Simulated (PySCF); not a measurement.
Gas-phase reaction: 2 In2O + 2 H2O2 ⇌ 4 InH + 3 O2

Method: PySCF energies (xtb for GFN2) plus ideal-gas RRHO corrections (1 bar). † marks an energy on the PBE0/def2-TZVP geometry and frequencies; other levels use their own. MP2 freezes the core. Open shells (unrestricted): O2 (multiplicity 3); the rest are closed-shell singlets. GFN2 has no spin-polarisation term. In: scalar-relativistic def2 core potential, no spin-orbit coupling. InH: computed as isolated molecules; such fragments, hydroxides, amides, oligomers or adducts are transient or little studied in the gas. MP2 isn't extrapolated to the basis-set limit. Warning, point group unlike the PBE0 one: H2O2 (GFN2-xTB).

```tsv
level	ΔH°(298 K), kJ
GFN2-xTB	___
HF/def2-TZVP†	762
MP2/def2-TZVPP†	1230
PBE/def2-TZVP†	___
PBE0/def2-QZVP†	1056
LDA/def2-TZVP†	___
ωB97X-V/def2-TZVP†	1043
```

Task: What belongs in the gaps?

Result: 
- GFN2-xTB, ΔH°(298 K), kJ: 1865
- PBE/def2-TZVP†, ΔH°(298 K), kJ: 1045
- LDA/def2-TZVP†, ΔH°(298 K), kJ: 1220
